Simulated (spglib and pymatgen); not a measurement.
A powder of TbHoAl4 is cubic.

Simulated powder pattern, Cu Kα, λ = 1.54184 Å (kinematic, ideal powder, no thermal factors, no anomalous dispersion; the 18 strongest lines at most, above 1 %, up to 2θ = 90°):

```tsv
2θ (°)	I/Imax (%)
19.64	62
32.35	100
38.13	99
39.90	4.2
46.40	8.4
50.85	17
57.70	39
61.56	32
67.72	21
71.28	12
77.06	17
80.46	11
81.58	1.5
86.06	2.0
89.39	7.3
```

What lattice and cell parameters give these lines?

With 1/d² = (h² + k² + l²)/a², the values of sin²θ stand in the ratios 3 : 8 : 11 : 12 : 16 : 19 : 24 : 27 : 32 : 35 : 40 : 43 : 44 : 48 : 51. Centring F, a = 7.8274 Å, b = 7.8274 Å, c = 7.8274 Å, α = 90.00°, β = 90.00°, γ = 90.00°. Lines: 19.64° (111), 32.35° (220), 38.13° (311), 39.90° (222), 46.40° (400), 50.85° (331), 57.70° (422), 61.56° (511)+(333), 67.72° (440), 71.28° (531), 77.06° (620), 80.46° (533), 81.58° (622), 86.06° (444), 89.39° (551)+(711). The structure behind the pattern has space group F-43m (No. 216); the lines alone need not fix it.

The structure is the DFT-relaxed one (GGA, GGA+U or r2SCAN) of Materials Project entry mp-1217470. Analysis: spglib and pymatgen, 0.01 Å.
